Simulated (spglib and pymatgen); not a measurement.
Space group Pnma (No. 62); a = 6.8681 Å, b = 4.4218 Å, c = 7.6934 Å, α = β = γ = 90.00°

```
atom  site  symmetry       x       y       z
----  ----  --------  ------  ------  ------
Ho      4c       .m.  0.0317  0.2500  0.6803
Al      4c       .m.  0.1443  0.2500  0.0626
Pd      4c       .m.  0.2728  0.2500  0.3822
```

The cell is strained by +3 % along [100]; perpendicular directions and fractional coordinates are kept.

Question: Give the symmetry of the changed crystal and its independent sites.

Answer: Orthorhombic, point group mmm (order 8, from 8), Pearson symbol oP12. Sites in one of the equivalent settings:

Space group Pnma (No. 62); a = 7.0741 Å, b = 4.4218 Å, c = 7.6934 Å, α = β = γ = 90.00°

| atom | site | symmetry | x | y | z |
|---|---|---|---|---|---|
| Ho | 4c | .m. | 0.0317 | 0.2500 | 0.6803 |
| Al | 4c | .m. | 0.1443 | 0.2500 | 0.0626 |
| Pd | 4c | .m. | 0.2728 | 0.2500 | 0.3822 |

The structure is the DFT-relaxed one (GGA, GGA+U or r2SCAN) of Materials Project entry mp-1102737. Worked out with spglib and pymatgen to 0.01 Å.
